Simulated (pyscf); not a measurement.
PySCF, gas phase, ωB97X-D3(BJ)/def2-SVP geometries.

**Question.** PBE/def2-TZVP puts the barrier of F–B(F)–F (SMILES FB(F)F) + Cl–Ti(Cl)(Cl)–Cl (SMILES [Cl][Ti]([Cl])([Cl])[Cl]) -> F–B(F)–Cl (SMILES FB(F)Cl) + F–Ti(Cl)(Cl)–Cl (SMILES [F][Ti]([Cl])([Cl])[Cl]) (four-centre exchange; singlet surface; B–F, Cl–Ti broken, B–Cl, F–Ti formed) at 0.62 eV and the reaction energy at +0.36 eV, from the separated reactants. What do B3LYP-D3(BJ)/def2-TZVP, PBE0-D3(BJ)/def2-TZVP, ωB97M-D3(BJ)/def2-TZVP give on the same structures?

**Answer.** B3LYP-D3(BJ): ΔE‡ = 0.64 eV, ΔE = +0.52 eV; PBE0-D3(BJ): ΔE‡ = 0.57 eV, ΔE = +0.47 eV; ωB97M-D3(BJ): ΔE‡ = 0.57 eV, ΔE = +0.42 eV. PBE's barrier lies among them. Its reaction energy lies under all of them, by 0.06 to 0.16 eV. One saddle was located; it need not be the lowest between these sides.
